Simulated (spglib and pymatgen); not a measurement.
# LuB₂C: one structure

The cell below is in an arbitrary setting: basis, origin, orientation and order of atoms are not standard.

```
CELL_PARAMETERS angstrom
      1.92308     6.72524     7.35102
      2.39185    -0.74115     6.29361
      2.57728     6.13062    -0.25752
ATOMIC_POSITIONS crystal
  B  0.91520 0.77267 0.67476
  B  0.91520 0.08729 0.17476
  B  0.91520 0.27267 0.98166
  B  0.91520 0.14762 0.42507
  B  0.91520 0.64762 0.23135
  B  0.91520 0.21234 0.73135
  B  0.91520 0.71234 0.92507
  B  0.91520 0.58729 0.48166
  C  0.91520 0.35840 0.53703
  C  0.91520 0.85840 0.11939
  C  0.91520 0.50156 0.03703
  C  0.91520 0.00156 0.61939
  Lu 0.41520 0.48640 0.38923
  Lu 0.41520 0.37356 0.88923
  Lu 0.41520 0.87356 0.76719
  Lu 0.41520 0.98640 0.26719
```

Question: Reduce this cell to its standard setting and name the space group.

Answer: Orthorhombic, point group mmm, Pearson symbol oP16; the primitive cell holds 16 atoms. Sites, in one of the equivalent choices of origin:

Space group Pbam (No. 55); a = 6.6553 Å, b = 6.7735 Å, c = 3.5765 Å, α = β = γ = 90.00°

```csv
atom,site,symmetry,x,y,z
Lu,4h,..m,0.3110,0.3064,0.5000
B,4g,..m,0.0966,0.0927,0.0000
B,4g,..m,0.3469,0.0324,0.0000
C,4g,..m,0.0412,0.3216,0.0000
```

Coordinates from mp-1105800 of the Materials Project (computed, not measured). Analysis: spglib and pymatgen, 0.01 Å.
